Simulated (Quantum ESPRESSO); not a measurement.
## Electric field gradients in BaGaBO$_{3}$F$_{2}$

```
BaGaBF2O3
1.0
    4.90700     0.00000     0.00000
   -2.45350     4.24959     0.00000
    0.00000     0.00000     9.62000
Ga Ba B F O
2 2 2 4 6
Direct
  0.33333   0.66667   0.25000
  0.66667   0.33333   0.75000
  0.00000   0.00000   0.00000
  0.00000   0.00000   0.50000
  0.66667   0.33333   0.25000
  0.33333   0.66667   0.75000
  0.33333   0.66667   0.04379
  0.66667   0.33333   0.54379
  0.66667   0.33333   0.95621
  0.33333   0.66667   0.45621
  0.37322   0.30662   0.25000
  0.06661   0.37322   0.75000
  0.69338   0.06661   0.25000
  0.62678   0.69338   0.75000
  0.93339   0.62678   0.25000
  0.30662   0.93339   0.75000
```
The cell was made here from an entry of the Crystallography Open Database (unchecked): atoms relaxed with PBE in the measured cell (PBE without dispersion, pw.x of a modified build of Quantum ESPRESSO, symmetry kept).  Stability against distortions was not tested.

Principal values are ordered |Vxx| ≤ |Vyy| ≤ |Vzz|, η = (Vxx − Vyy)/Vzz, and C_Q = eQVzz/h is given by its size. Cores are frozen. Against all-electron runs on small test molecules, this scheme's |Vzz| missed by −8 % on Ga, +19 % on B, −6 to +4 % (−29 % in KF) on F, −2 to +6 % on O. Ba had no test against all-electron runs. Spin–orbit coupling is left out, a limit on Ba.

Quadrupole moments taken as inputs (sizes, barn, from the tables of PySCF and pymatgen): ⁶⁹Ga 0.171, ¹³⁷Ba 0.245, ¹¹B 0.0406, ¹⁷O 0.0256.

Question: What do the calculations give at each independent site (field gradients by the PAW reconstruction of the field gradient on a scalar-relativistic PBE ground state (Quantum ESPRESSO, JTH datasets), 22.5 Ha, k-mesh 5×5×3 through Γ)?

Answer: 
```
site                              site symmetry  Vzz (a.u.)   η_Q   ∣C_Q∣ (MHz)
--------------------------------  -------------  ----------  ----  ------------
Ga (atoms 1, 2)                              -6       0.579  0.00   23.3 (⁶⁹Ga)
Ba (atoms 3, 4)                              -3      -0.111  0.00  6.41 (¹³⁷Ba)
B (atoms 5, 6)                               -6       0.318  0.00    3.03 (¹¹B)
F (atoms 7, 8, 9, 10)                         3       0.676  0.00             –
O (atoms 11, 12, 13, 14, 15, 16)              m       0.739  0.10    4.45 (¹⁷O)
```
